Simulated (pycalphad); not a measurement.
An equivalent pycalphad script:

```python
from pycalphad import Database, equilibrium, calculate, variables as v
import numpy as np
db = Database('COST507.tdb')
comps = ['AL', 'ZR', 'VA']
phases = ['AL2ZR', 'AL2ZR3', 'AL3ZR', 'AL3ZR2', 'AL3ZR5', 'AL4ZR5', 'ALZR', 'ALZR2', 'ALZR3', 'BCC_A2', 'FCC_A1', 'HCP_A3', 'LIQUID', 'OMEGA']
eq = equilibrium(db, comps, phases, {v.X('ZR'): 0.0706, v.T: np.arange(1850, 499, -75), v.P: 101325, v.N: 1}, output=['HM', 'SM'])
```

Computed with pycalphad from the COST 507 light-alloy database (1999), at 1 atm. These are 1990s assessments: newer ones move some temperatures and phases. Amounts are mole fractions of atoms. Diffusion is slow at the low end, where real alloys seldom reach equilibrium.

Results at three of the temperatures:

```
T = 1775.00 K, P = 101325 Pa, N = 1 mol of atoms
G = -115303 J/mol, H = 48361 J/mol, S = 92.20 J/(mol K)  (SER reference)
chemical potentials (J/mol): Al -108553, Zr -204165
phase             fraction      x(Al)      x(Zr)
LIQUID              1.0000     0.9294     0.0706
```

```
T = 650.00 K, P = 101325 Pa, N = 1 mol of atoms
G = -33036 J/mol, H = -2069 J/mol, S = 47.64 J/(mol K)  (SER reference)
chemical potentials (J/mol): Al -22376, Zr -173375
phase             fraction      x(Al)      x(Zr)
FCC_A1              0.7177     1.0000   3.65e-05
AL3ZR               0.2823     0.7500     0.2500
```

```
T = 500.00 K, P = 101325 Pa, N = 1 mol of atoms
G = -26420 J/mol, H = -6257 J/mol, S = 40.33 J/(mol K)  (SER reference)
chemical potentials (J/mol): Al -15579, Zr -169146
phase             fraction      x(Al)      x(Zr)
FCC_A1              0.7176     1.0000   1.72e-06
AL3ZR               0.2824     0.7500     0.2500
```

Changes of the phase set, refined by bisection:

```json
[
 {"T (K)": "1688.3", "phases above": "LIQUID", "phases below": "AL3ZR + LIQUID"},
 {"T (K)": "933.9", "phases above": "AL3ZR + LIQUID", "phases below": "AL3ZR + FCC_A1"}
]
```

Database names, with the compositions (at.%) that they take in these runs: AL3ZR: Al 75 Zr 25. FCC_A1 is fcc.
